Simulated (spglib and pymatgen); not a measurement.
An unreduced description of a crystal follows.

```xyz
24
Lattice="-8.9748 -3.6953 0.0000 8.9748 0.0000 0.0000 0.0000 0.0000 11.5809" Properties=species:S:1:pos:R:3 pbc="T T T"
Cl     0.4419    -1.5028     3.2434
Cl    -3.4253    -3.3504     9.0338
Cl    -0.9579    -3.3504     6.5569
Cl    -5.4453    -3.3504     2.9036
Cl     4.9293    -1.5028     6.2171
Cl     2.4619    -1.5028     8.6940
Cl    -7.9128    -3.3504     0.4266
Cl    -2.0255    -1.5028     0.7664
H      3.4877    -1.5028    10.7370
H     -3.2001    -3.3504     3.4736
H      0.2167    -1.5028     9.2640
H     -6.4711    -3.3504     4.9466
H     -0.9997    -1.5028    10.3044
H      4.7041    -1.5028     0.1964
H     -7.6875    -3.3504     5.9869
H     -1.9837    -3.3504     4.5139
Mg    -0.8854    -3.3504     2.0381
Mg    -2.0981    -1.5028     7.8286
Mg    -5.3728    -3.3504     7.4223
Mg     2.3894    -1.5028     1.6319
O     -6.7098    -3.3504     5.9016
O     -0.7611    -1.5028     9.3493
O     -2.2224    -3.3504     3.5588
O      3.7264    -1.5028     0.1112
```

Q: Reduce this cell to its standard setting and name the space group.

A: Orthorhombic, point group mmm, Pearson symbol oP24; the primitive cell holds 24 atoms. Sites, in one of the equivalent choices of origin:

Space group Pnma (No. 62); a = 8.9748 Å, b = 3.6952 Å, c = 11.5809 Å, α = 90.00°, β = 90.00°, γ = 90.00°

```csv
atom,site,symmetry,x,y,z
Mg,4c,.m.,0.1824,0.2500,0.0175
H,4c,.m.,0.4404,0.2500,0.1415
H,4c,.m.,0.3048,0.2500,0.2313
Cl,4c,.m.,0.1905,0.2500,0.4077
Cl,4c,.m.,0.0345,0.7500,0.1216
O,4c,.m.,0.3314,0.2500,0.1489
```

Coordinates from mp-24337 of the Materials Project (computed, not measured). By spglib and pymatgen, symprec 0.01 Å.
